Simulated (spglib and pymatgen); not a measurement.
Hf2Be17: trigonal, a = 7.4742 Å, b = 7.4742 Å, c = 10.8951 Å, α = 90.00°, β = 90.00°, γ = 120.00°.

Problem. Compute d for (133) and (-1 1 2) and their interplanar angle.

Solution. d(133) = 1.609 Å, d(-1 1 2) = 4.168 Å, angle between normals 60.1°; both lie in the zone [3 -5 4].

Problem. Give the spacings of the planes (3 3 -1) and (3 2 -1) and the angle between them.

Solution. d(3 3 -1) = 1.238 Å, d(3 2 -1) = 1.471 Å, angle between normals 6.7°; both lie in the zone [-1 0 -3].

Problem. Compute d for (3 -1 1) and (012) and their interplanar angle.

Solution. d(3 -1 1) = 2.387 Å, d(012) = 4.168 Å, angle between normals 73.4°; both lie in the zone [-1 -2 1].

Structure: Materials Project mp-1105643, relaxed with DFT. By spglib and pymatgen, symprec 0.01 Å.
